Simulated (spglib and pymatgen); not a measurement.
**Ta$_{2}$Co: one structure**

This cell was written in a non-standard basis with a shifted origin.

```cif
data_Co2Ta4
_chemical_formula_sum 'Co2 Ta4'
_space_group_name_H-M_alt 'P 1'
_space_group_IT_number 1
_cell_length_a 4.96723
_cell_length_b 4.96723
_cell_length_c 7.85333
_cell_angle_alpha 37.766
_cell_angle_beta 80.883
_cell_angle_gamma 59.977
loop_
_space_group_symop_operation_xyz
  'x, y, z'
loop_
_atom_site_label
_atom_site_type_symbol
_atom_site_fract_x
_atom_site_fract_y
_atom_site_fract_z
_atom_site_occupancy
Co1 Co 0.31511 0.25585 0.74849 1
Co2 Co 0.81511 0.75585 0.74849 1
Ta1 Ta 0.72646 0.16720 0.24849 1
Ta2 Ta 0.22646 0.02180 0.57119 1
Ta3 Ta 0.40376 0.84450 0.24849 1
Ta4 Ta 0.90376 0.98990 0.92579 1
```

Question: Determine the space group and list the independent atoms.

Answer: Tetragonal, point group 4/mmm, Pearson symbol tI12; the primitive cell holds 6 atoms. Sites, in one of the equivalent choices of origin:

Space group I4/mcm (No. 140); a = 6.084 Å, b = 6.084 Å, c = 4.966 Å, α = 90.00°, β = 90.00°, γ = 90.00°

| atom | site | symmetry | x | y | z |
|---|---|---|---|---|---|
| Ta | 8h | m.2m | 0.1613 | 0.3387 | 0.0000 |
| Co | 4a | 422 | 0.0000 | 0.0000 | 0.2500 |

Coordinates from mp-574 of the Materials Project (computed, not measured). (spglib and pymatgen; tolerance 0.01 Å.)
